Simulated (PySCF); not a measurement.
Gas-phase reaction: 3 SiCl + 5 F = SiCl₃F + 2 SiF₂

Method: PySCF energies (xtb for GFN2) plus ideal-gas RRHO corrections (1 bar). † marks an energy on the PBE0/def2-TZVP geometry and frequencies; other levels use their own. 6-31G* has spherical d functions here. Open shells (unrestricted): SiCl (multiplicity 2), F (multiplicity 2); the rest are closed-shell singlets. GFN2 has no spin-polarisation term. Spin-orbit splitting is ignored; it lowers the true energy and changes the entropy of SiCl, F. B3LYP is the form with VWN-RPA correlation.

| level | ΔH°(298 K), kJ |
|---|---|
| B3LYP/6-31G* | ___ |
| B3LYP/def2-TZVP† | ___ |
| BLYP/def2-TZVP† | -2905 |
| GFN2-xTB | ___ |
| M06-2X/def2-TZVP† | -2975 |
| PBE/def2-SVP | -2932 |
| PBE/def2-TZVP† | ___ |
| PBE0/def2-QZVP† | -2892 |

Q: Some entries are withheld; supply them.

A: 
- B3LYP/6-31G*, ΔH°(298 K), kJ: -2836
- B3LYP/def2-TZVP†, ΔH°(298 K), kJ: -2884
- GFN2-xTB, ΔH°(298 K), kJ: -2706
- PBE/def2-TZVP†, ΔH°(298 K), kJ: -2973
